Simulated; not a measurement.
Method: the program with frozen-core CCSD(T)/cc-pVTZ // ωB97X-D3(BJ)/def2-TZVP. The restricted HF reference is unstable towards unrestricted orbitals.

Input for the program:
```yaml
crystal:
  periodic: [false, false, false]
  atoms:
    - { symbol: Si, position_ang: [-2.937421, 0.033361, -0.517478] }
    - { symbol: C, position_ang: [-1.274687, 0.015286, -0.370874] }
    - { symbol: C, position_ang: [0.000605, 0.000622, -0.258649] }
    - { symbol: C, position_ang: [1.27591, -0.014022, -0.14654] }
    - { symbol: Si, position_ang: [2.938488, -0.030707, 0.001848] }
    - { symbol: H, position_ang: [-3.661572, -0.822691, -1.474068] }
    - { symbol: H, position_ang: [-3.799049, 0.906958, 0.29903] }
    - { symbol: H, position_ang: [3.645544, -0.92897, 0.93216] }
    - { symbol: H, position_ang: [3.817175, 0.850176, -0.788239] }
basis:
  gaussian: { orbitals: cc-pVTZ }
correlation:
  method: ccsd_t
```

Output:

```
Functional definition: HF
1244 factors; integrals over basis functions are off by at most 9.9e-4 eV
mean field evaluation 1: about -18869.6375 eV, gradient 4.1e1 eV
mean field evaluation 2: about -18870.0076 eV, gradient 4.1e1 eV
mean field evaluation 4: about -18875.4980 eV, gradient 5.4e0 eV
mean field evaluation 8: about -18875.6587 eV, gradient 6.5e-1 eV
mean field evaluation 16: about -18875.6655 eV, gradient 1.6e-6 eV
mean field evaluation 32: about -18869.6762 eV, gradient 1.4e1 eV
mean field -18875.66554877 eV, -693.6679145318 hartree, gradient 1.6e-6 eV, S^2 0.000000; 0 other end points of the search recorded, 0 dependent functions left out; unrestricted orbitals would lower it
13 core orbitals not correlated
reference -18875.66554877 eV, -693.6679145318 hartree; 12, 12 occupied and 189, 189 virtual orbitals, 1244 factors
second order -18.81307367 eV of doubles, -0.00000000 eV of singles
cycle   1  -18.73584309 eV  change    7.7e-2 eV  update   1.5e-1
cycle   2  -19.42163848 eV  change   -6.9e-1 eV  update   5.8e-2
cycle   3  -19.63873814 eV  change   -2.2e-1 eV  update   2.9e-2
cycle   4  -19.63564085 eV  change    3.1e-3 eV  update   1.1e-2
cycle   5  -19.63728671 eV  change   -1.6e-3 eV  update   6.7e-3
cycle   6  -19.63972696 eV  change   -2.4e-3 eV  update   2.2e-3
cycle   7  -19.64017055 eV  change   -4.4e-4 eV  update   1.5e-3
cycle   8  -19.64001449 eV  change    1.6e-4 eV  update   4.4e-4
cycle   9  -19.64035400 eV  change   -3.4e-4 eV  update   2.3e-4
cycle  10  -19.64025211 eV  change    1.0e-4 eV  update   7.6e-5
cycle  11  -19.64024893 eV  change    3.2e-6 eV  update   3.2e-5
cycle  12  -19.64026951 eV  change   -2.1e-5 eV  update   1.2e-5
perturbative correction -1.24133342 eV, -0.0456181617 hartree
Total energy: -18896.54715170 eV, -694.4352992852 hartree
```

Cost: around 2.5 core-minutes (rough).
